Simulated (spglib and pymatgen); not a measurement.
Space group P6₃/mmc (No. 194); a = b = 5.002 Å, c = 15.903 Å, α = β = 90.00°, γ = 120.00°

| atom | site | symmetry | x | y | z |
|---|---|---|---|---|---|
| Cd | 4f | 3m. | 0.6667 | 0.3333 | 0.1556 |
| Cd | 4e | 3m. | 0.0000 | 0.0000 | 0.0943 |
| Cu | 6h | mm2 | 0.1646 | 0.3291 | 0.2500 |
| Cu | 4f | 3m. | 0.3333 | 0.6667 | 0.1252 |
| Cu | 6g | .2/m. | 0.5000 | 0.5000 | 0.5000 |

### Question
Do the factor-group analysis of the Γ-point phonons.

### Answer
Point group 6/mmm, 24 atoms in the primitive cell, 72 modes. Γ = 4A1g + A2g + 4B1g + 4E1g + 5E2g + A1u + 6A2u + 2B1u + 6B2u + 8E1u + 7E2u. Acoustic: A2u + E1u. IR active: 5A2u + 7E1u. Raman active: 4A1g + 4E1g + 5E2g. Silent: A2g + 4B1g + A1u + 2B1u + 6B2u + 7E2u. (Labels as in phonopy's character tables, standard setting.)

Coordinates from mp-568315 of the Materials Project (computed, not measured). By spglib and pymatgen, symprec 0.01 Å.
